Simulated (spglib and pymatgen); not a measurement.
A powder of ScTl(SO$_{4}$)$_{2}$ is trigonal.

Simulated powder pattern, Cu Kα, λ = 1.54184 Å (kinematic, ideal powder, no thermal factors, no anomalous dispersion; the 18 strongest lines at most, above 1 %, up to 2θ = 90°):

```
2θ (°)  I/Imax (%)
------  ----------
10.12           19
20.29           58
20.31           11
22.72           78
28.87          100
30.68           14
35.53           37
37.03           25
37.06           15
41.27           21
42.59           14
46.40           29
46.44           23
55.59           17
56.63           11
59.77           25
59.80           11
71.53           11
```

### Question
What lattice and cell parameters give these lines?

### Answer
Centring P, a = b = 5.0538 Å, c = 8.7431 Å, α = β = 90.00°, γ = 120.00°. Lines: 10.12° (0001), 20.29° (1 0 -1 0), 20.31° (0002), 22.72° (1 0 -1 1)+(0 1 -1 1), 28.87° (0 1 -1 2)+(1 0 -1 2), 30.68° (0003), 35.53° (1 1 -2 0), 37.03° (1 1 -2 1), 37.06° (0 1 -1 3)+(1 0 -1 3), 41.27° (1 1 -2 2), 42.59° (0 2 -2 1)+(2 0 -2 1), 46.40° (0 2 -2 2)+(2 0 -2 2), 46.44° (1 0 -1 4)+(0 1 -1 4), 55.59° (1 1 -2 4), 56.63° (2 1 -3 1)+(1 2 -3 1), 59.77° (1 2 -3 2)+(2 1 -3 2), 59.80° (0 2 -2 4)+(2 0 -2 4), 71.53° (2 1 -3 4)+(1 2 -3 4). The structure behind the pattern has space group P321 (No. 150); the lines alone need not fix it.

Structure: Materials Project mp-1208994, relaxed with DFT. (spglib and pymatgen; tolerance 0.01 Å.)
